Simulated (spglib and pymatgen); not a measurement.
Space group Pnma (No. 62); a = 7.1617 Å, b = 4.5160 Å, c = 7.8399 Å, α = 90.00°, β = 90.00°, γ = 90.00°

```csv
atom,site,symmetry,x,y,z
Dy,4c,.m.,0.0124,0.2500,0.6938
Sb,4c,.m.,0.1789,0.2500,0.0882
Ir,4c,.m.,0.2925,0.2500,0.4128
```

Task: Expand the sites to the full conventional cell.

Result: 12 atoms, in fractional coordinates:

| atom | x | y | z |
|---|---|---|---|
| Dy | 0.0124 | 0.2500 | 0.6938 |
| Dy | 0.4876 | 0.7500 | 0.1938 |
| Dy | 0.5124 | 0.2500 | 0.8062 |
| Dy | 0.9876 | 0.7500 | 0.3062 |
| Sb | 0.1789 | 0.2500 | 0.0882 |
| Sb | 0.3211 | 0.7500 | 0.5882 |
| Sb | 0.6789 | 0.2500 | 0.4118 |
| Sb | 0.8211 | 0.7500 | 0.9118 |
| Ir | 0.2075 | 0.7500 | 0.9128 |
| Ir | 0.2925 | 0.2500 | 0.4128 |
| Ir | 0.7075 | 0.7500 | 0.5872 |
| Ir | 0.7925 | 0.2500 | 0.0872 |

Structure: Materials Project mp-1212836, relaxed with DFT. By spglib and pymatgen, symprec 0.01 Å.
